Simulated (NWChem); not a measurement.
System: CH5FOSi2; SMILES O=C[SiH2][SiH2]F

```xyz
10

O      0.9981    -2.3325     0.5046
C      0.5238    -1.8009    -0.4662
Si    -0.9709    -0.5765    -0.2973
Si    -0.1649     1.4582     0.5530
F      0.8975     2.0687    -0.5251
H      0.9575    -1.9894    -1.4878
H     -1.6269    -0.3661    -1.6248
H     -1.9432    -1.1608     0.6744
H      0.5466     1.2446     1.8452
H     -1.2644     2.4503     0.7337
```
Atoms are numbered in this order, from 1.

Computed with NWChem. Pople sets run with spherical d functions. All runs use the structure optimised with PBE0/def2-SVP. Atomic charges in e: unrestrained fits to the electrostatic potential beside Mulliken populations; buried atoms are poorly determined by the fit.

For level Hartree-Fock/6-31G*:

| Quantity | Result |
|---|---|
| Mulliken O1 | -0.46 |
| ESP Si3 | 0.16 |
| Mulliken Si3 | 0.42 |
| Mulliken Si4 | 0.92 |
| Mulliken F5 | -0.55 |

Q: How do the values read with level B3LYP/def2-SVP instead?

A: 
| Property | Value |
|---|---|
| Mulliken O1 | -0.19 |
| ESP Si3 | 0.06 |
| Mulliken Si3 | 0.23 |
| Mulliken Si4 | 0.59 |
| Mulliken F5 | -0.35 |
